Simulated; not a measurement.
Density of states of LaAlCuNi3 (P1, 6 atoms in the cell).

```yaml
crystal:
  lattice:
    - [5.23100, 0.00000, 0.00000]
    - [-2.61550, 4.53018, 0.00000]
    - [0.00000, 0.00000, 3.84607]
  atoms:
    - { symbol: La, position: [0.66554, 0.32937, 0.00498] }
    - { symbol: Al, position: [0.99245, 0.99927, 0.00190] }
    - { symbol: Cu, position: [0.33570, 0.67317, 0.98763] }
    - { symbol: Ni, position: [0.66383, 0.82679, 0.50277] }
    - { symbol: Ni, position: [0.16856, 0.34191, 0.50058] }
    - { symbol: Ni, position: [0.17392, 0.82950, 0.50213] }
```

Method of the run: LDA (PW92), default PAW files made with PBE (plane waves).

SCF settings: basis.ecutwfc = 420 eV; kpoints.mp_grid.grid = 4 4 5; hamiltonian.xc = lda; hamiltonian.pseudopotentials = {kind: paw} (the program's default PAW files); scf.occupations.method = fermi_dirac; scf.occupations.width = 0.1 eV. Keys of the DOS step: output.dos.nscf_kmesh.grid = 6 6 8; output.dos.method = {smearing: {sigma: 0.1}} eV.

The starting cell comes from a database of computed structures (which also holds hypothetical and non-ambient phases and stackings), without a prior relaxation at this level. Its atoms were displaced at random from the sites of space group no. 187. Spin polarisation is off.

Total DOS (both spins), as means of the tabulated values in each energy bin; the zero is the program's Fermi level or highest filled level, and the curve is cut to this window:

```
E (eV) | states/eV/cell
    -7.88 |  0.23
    -7.62 | # 0.66
    -7.38 | # 0.64
    -7.12 | # 0.67
    -6.88 | ### 1.51
    -6.62 | ## 0.90
    -6.38 | ## 0.90
    -6.12 | # 0.82
    -5.88 | ### 1.62
    -5.62 | ## 1.44
    -5.38 | #### 2.45
    -5.12 | ### 1.62
    -4.88 | ### 1.74
    -4.62 | # 0.41
    -4.38 | #### 2.33
    -4.12 | ######### 5.35
    -3.88 | ############## 8.54
    -3.62 | ################## 10.7
    -3.38 | ##################### 12.3
    -3.12 | ############ 7.17
    -2.88 | ############## 8.21
    -2.62 | ############# 7.48
    -2.38 | ################# 10.2
    -2.12 | ######################### 15.1
    -1.88 | ############################## 17.7
    -1.62 | ######################## 14.0
    -1.38 | ######################### 14.8
    -1.12 | ############################# 17.3
    -0.88 | ################ 9.32
    -0.62 | ######### 5.13
    -0.38 | ##### 3.12
    -0.12 | ##### 3.03
     0.12 | ###### 3.35
     0.38 | ##### 3.16
     0.62 | ########## 5.71
     0.88 | ####### 4.07
```

Around zero the curve holds about 3.0 states/eV/cell.

Keys are those of the program.
